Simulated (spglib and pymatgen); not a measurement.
Film: SmF3, Pnma (No. 62), a = 6.6458 Å, b = 7.0245 Å, c = 4.3774 Å, α = β = γ = 90.00°.

Substrate: Si, Fd-3m, origin choice 1 (No. 227), a = b = c = 5.4437 Å, α = β = γ = 90.00°; face (110).

Find a small coincidence cell for low-index faces of SmF3 on Si (110), and its misfit.

One answer among several that fit: lattice matching after Zur and McGill, cells up to 250 Å², about 3 % in length and 1 % in angle, strain as put on the film; geometry alone, chemistry at the interface ignored.

```csv
film face,film meshes,substrate meshes,area (Å²),side 1 (Å),side 2 (Å),angle (°),strain 1 (%),strain 2 (%)
(100),none,–,–,–,–,–,–,–
(010),none,–,–,–,–,–,–,–
(001),4,9,188.6,6.67,28.29,90.0,+0.3,+0.7
(110),3,6,125.7,9.43,13.33,90.0,-2.5,+1.5
```

Si: Coordinates from mp-149 of the Materials Project (computed, not measured).

Coordinates from mp-7384 of the Materials Project (computed, not measured). Worked out with spglib and pymatgen to 0.01 Å.
